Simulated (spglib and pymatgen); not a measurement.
# HfAlMo: a form to analyse

```yaml
crystal:
  lattice:
    - [8.70044, 0.00000, 0.00000]
    - [0.00000, 2.63117, 4.58212]
    - [0.00000, -2.63117, 4.58212]
  atoms:
    - { symbol: Hf, position: [0.81406, 0.66536, 0.66536] }
    - { symbol: Hf, position: [0.18594, 0.66536, 0.66536] }
    - { symbol: Hf, position: [0.68501, 0.32938, 0.32938] }
    - { symbol: Hf, position: [0.31499, 0.32938, 0.32938] }
    - { symbol: Al, position: [0.75098, 0.00390, 0.00390] }
    - { symbol: Al, position: [0.24902, 0.00390, 0.00390] }
    - { symbol: Al, position: [0.00000, 0.16952, 0.65918] }
    - { symbol: Al, position: [0.00000, 0.65918, 0.16952] }
    - { symbol: Mo, position: [0.00000, 0.16928, 0.16928] }
    - { symbol: Mo, position: [0.50000, 0.82937, 0.34459] }
    - { symbol: Mo, position: [0.50000, 0.34459, 0.82937] }
    - { symbol: Mo, position: [0.50000, 0.83068, 0.83068] }
```

Convert this structure to an XYZ file.


```xyz
12
Lattice="8.7004 0.0000 0.0000 0.0000 2.6312 4.5821 0.0000 -2.6312 4.5821" Properties=species:S:1:pos:R:3 pbc="T T T"
Hf     7.0827     0.0000     6.0975
Hf     1.6178     0.0000     6.0975
Hf     5.9599     0.0000     3.0185
Hf     2.7406     0.0000     3.0185
Al     6.5339     0.0000     0.0357
Al     2.1666     0.0000     0.0357
Al     0.0000    -1.2884     3.7972
Al     0.0000     1.2884     3.7972
Mo     0.0000     0.0000     1.5513
Mo     4.3502     1.2755     5.3792
Mo     4.3502    -1.2755     5.3792
Mo     4.3502     0.0000     7.6126
```

Coordinates from mp-1224402 of the Materials Project (computed, not measured). Worked out with spglib and pymatgen to 0.01 Å.
